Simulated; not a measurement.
Unnamed-code run on InAs (R3m, 2 atoms in the cell): self-consistent single point.

Computed with LDA (PW92), PAW files made with PBE (plane waves; the unnamed code).

The change in words: lattice scaled by 0.98; basis.ecutrho_ratio: default → 12. Reference geometry:
```yaml
crystal:
  lattice:
    - [0.00000, 3.02091, 3.02091]
    - [3.02091, 0.00000, 3.02091]
    - [3.02091, 3.02091, 0.00000]
  atoms:
    - { symbol: In, position: [0.00478, 0.00478, 0.00478] }
    - { symbol: As, position: [0.25000, 0.25000, 0.25000] }
```

Reference input (self-consistent single point, DFT, LDA (PW92), plane waves, PAW files made with PBE): basis.ecutwfc = 420 eV; kpoints.mp_grid.grid = 7 7 7; hamiltonian.xc = lda; hamiltonian.pseudopotentials = {kind: paw} (the program's default PAW files); scf.occupations.method = fermi_dirac; scf.occupations.width = 0.05 eV. This run's input differs from it in these lines:

Input for the unnamed code:
```diff
@@ -2,5 +2,5 @@
   lattice:
-    - [0.000000, 3.020910, 3.020910]
-    - [3.020910, 0.000000, 3.020910]
-    - [3.020910, 3.020910, 0.000000]
+    - [0.000000, 2.960492, 2.960492]
+    - [2.960492, 0.000000, 2.960492]
+    - [2.960492, 2.960492, 0.000000]
   atoms:
@@ -10,2 +10,3 @@
   ecutwfc: 420.0 eV
+  ecutrho_ratio: 12
 kpoints:
```

Output, abridged:

```
SCF iter   1: F=—  HF=-10231.391623 eV  |F-HF|=—  |Δ(HF+E_count)|=         —  Δρ=3.00e-2  dr2=4.20e-1  ethr=3.10e-3  ⟨swp⟩=6.0  Hψ=4039  notcnv=0
all-band conjugate gradients solve this SCF's bands
preconditioner: auto → none
SCF iter   2: F=—  HF=-10231.270852 eV  |F-HF|=—  |Δ(HF+E_count)|=   1.21e-1  Δρ=1.33e-2  dr2=6.71e-2  ethr=1.50e-3  ⟨swp⟩=2.0  Hψ=1319  notcnv=0
SCF iter   3: F=—  HF=-10231.255832 eV  |F-HF|=—  |Δ(HF+E_count)|=   1.50e-2  Δρ=2.74e-3  dr2=7.98e-3  ethr=2.40e-4  ⟨swp⟩=2.5  Hψ=1649  notcnv=0
SCF iter   4: F=—  HF=-10231.252182 eV  |F-HF|=—  |Δ(HF+E_count)|=   3.65e-3  Δρ=7.61e-4  dr2=1.33e-4  ethr=2.85e-5  ⟨swp⟩=2.0  Hψ=1584  notcnv=0
SCF iter   5: F=—  HF=-10231.252216 eV  |F-HF|=—  |Δ(HF+E_count)|=   3.37e-5  Δρ=1.79e-4  dr2=5.47e-6  ethr=4.75e-7  ⟨swp⟩=3.0  Hψ=1421  notcnv=0
SCF iter   6: F=—  HF=-10231.252224 eV  |F-HF|=—  |Δ(HF+E_count)|=   8.40e-6  Δρ=3.22e-5  dr2=4.23e-7  ethr=1.96e-8  ⟨swp⟩=3.0  Hψ=1487  notcnv=0
SCF iter   7: F=-10231.252224 eV  HF=-10231.252224 eV  |F-HF|=2.52e-8  |Δ(HF+E_count)|=   1.99e-7  Δρ=6.07e-6  dr2=1.21e-8  ethr=3.57e-10  ⟨swp⟩=5.9  Hψ=3694  notcnv=0
SCF 1 converged in 7 iterations: F = -10231.252224 eV  dr2 = 1.21e-8
Free energy (F): -10231.252224 eV
Internal energy: -10231.251672 eV  (E = F + TS)
E sigma→0 (E₀):  -10231.251948 eV
Entropy (-TS):   -0.000552 eV (-0.276 meV/atom)
Fermi energy:    8.294464 eV
--- Forces (eV/Å), atoms counted from 1 ---
  atom   1  In    -0.27064892    -0.27064892    -0.27064892
  atom   2  As     0.27065003     0.27065003     0.27065003
--- Stress (GPa, compression-positive) ---
        3.692616       0.952177       0.952177
        0.952177       3.692616       0.952177
        0.952177       0.952177       3.692616
  P = ⅓ Tr σ = 3.6926 GPa (36.926 kbar)
  The stress holds the Pulay correction. Without it, at fixed plane waves, as pw.x and ABINIT print it: P = 3.6682 GPa
```

The run converged in 7 iterations. Against the reference run the free energy goes up by 15.6 meV/atom, the pressure goes from -0.38 to 3.69 GPa and the largest force goes from 0.407 to 0.469 eV/Å.

The starting cell has typed, rounded lattice constants, without a prior relaxation at this level. Its lattice was rescaled by up to half a per cent. One atom was moved a little off its site on purpose. For this run, on top of that: lattice scaled by 0.98. The unnamed code's pressure includes its estimate of the finite-basis (Pulay) stress. The run gives no clean gap (levels at the Fermi energy touch, overlap or are partly filled at this smearing), which alone does not show that the compound is a metal.
